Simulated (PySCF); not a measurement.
Gas-phase reaction: 2 BCl2 + H2O2 = 2 BCl2OH

Energies from PySCF, thermal terms from the rigid-rotor harmonic-oscillator model, ideal gas at 1 bar. † marks an energy on the PBE0/def2-TZVP geometry and frequencies. Open shells (unrestricted): BCl2 (multiplicity 2); the rest are closed-shell singlets. BCl2OH: computed as isolated molecules; such fragments, hydroxides, amides, oligomers or adducts are transient or little studied in the gas.

LDA/def2-TZVP† gives ΔH°(298 K) = -1058 kJ.

Task: What do M06-2X/def2-TZVP†, PBE0/def2-QZVP†, ωB97M-V/def2-TZVP† give?

Result: M06-2X/def2-TZVP†: -1028 kJ; PBE0/def2-QZVP†: -996 kJ; ωB97M-V/def2-TZVP†: -1042 kJ. For scale, ΔH°(298 K) is -1058 kJ at this level, -1042 kJ at ωB97M-V/def2-TZVP†, and runs from -1066 to -916 kJ over the 20 levels computed.
